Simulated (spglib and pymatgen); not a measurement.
A powder of Ba(AlTe2)2 is tetragonal.

Simulated powder pattern, Co Kα, λ = 1.79026 Å (kinematic, ideal powder, no thermal factors, no anomalous dispersion; the 18 strongest lines at most, above 1 %, up to 2θ = 90°):

```json
[
 {"2θ (°)": "15.26", "I/Imax (%)": "8.0"},
 {"2θ (°)": "22.74", "I/Imax (%)": "13"},
 {"2θ (°)": "28.38", "I/Imax (%)": "7.8"},
 {"2θ (°)": "30.80", "I/Imax (%)": "8.5"},
 {"2θ (°)": "30.84", "I/Imax (%)": "100"},
 {"2θ (°)": "33.89", "I/Imax (%)": "13"},
 {"2θ (°)": "35.26", "I/Imax (%)": "11"},
 {"2θ (°)": "38.03", "I/Imax (%)": "22"},
 {"2θ (°)": "39.28", "I/Imax (%)": "34"},
 {"2θ (°)": "51.84", "I/Imax (%)": "7.4"},
 {"2θ (°)": "52.86", "I/Imax (%)": "21"},
 {"2θ (°)": "54.80", "I/Imax (%)": "20"},
 {"2θ (°)": "54.88", "I/Imax (%)": "7.1"},
 {"2θ (°)": "58.72", "I/Imax (%)": "12"},
 {"2θ (°)": "61.53", "I/Imax (%)": "17"},
 {"2θ (°)": "69.58", "I/Imax (%)": "11"},
 {"2θ (°)": "71.23", "I/Imax (%)": "8.8"},
 {"2θ (°)": "89.45", "I/Imax (%)": "7.2"}
]
```

### Question
What lattice and cell parameters give these lines?

### Answer
Centring P, a = b = 8.6874 Å, c = 6.7416 Å, α = β = γ = 90.00°. Lines: 15.26° (001), 22.74° (111), 28.38° (201), 30.80° (002), 30.84° (211), 33.89° (220), 35.26° (112), 38.03° (310), 39.28° (202), 51.84° (330), 52.86° (411), 54.80° (213), 54.88° (420), 58.72° (402), 61.53° (332), 69.58° (521), 71.23° (413), 89.45° (622). The structure behind the pattern has space group P4/nbm, origin choice 1 (No. 125); the lines alone need not fix it.

Coordinates from mp-28505 of the Materials Project (computed, not measured). Worked out with spglib and pymatgen to 0.01 Å.
